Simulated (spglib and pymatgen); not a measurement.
Fe$_{2}$Ag(MoO$_{4}$)$_{3}$: triclinic, a = 7.0239 Å, b = 7.0630 Å, c = 11.3033 Å, α = 83.55°, β = 80.85°, γ = 81.76°.

Task: Compute d for (3 -1 3) and (2 1 -1) and their interplanar angle.

Result: d(3 -1 3) = 1.915 Å, d(2 1 -1) = 2.980 Å, angle between normals 66.9°; both lie in the zone [-2 9 5].

Task: Give the spacings of the planes (1 -1 0) and (111) and the angle between them.

Result: d(1 -1 0) = 4.607 Å, d(111) = 5.106 Å, angle between normals 90.3°; both lie in the zone [-1 -1 2].

Task: Give the spacings of the planes (1 2 -2) and (3 0 -2) and the angle between them.

Result: d(1 2 -2) = 2.649 Å, d(3 0 -2) = 2.018 Å, angle between normals 57.8°; both lie in the zone [-2 -2 -3].

Structure: Materials Project mp-560130, relaxed with DFT. By spglib and pymatgen, symprec 0.01 Å.
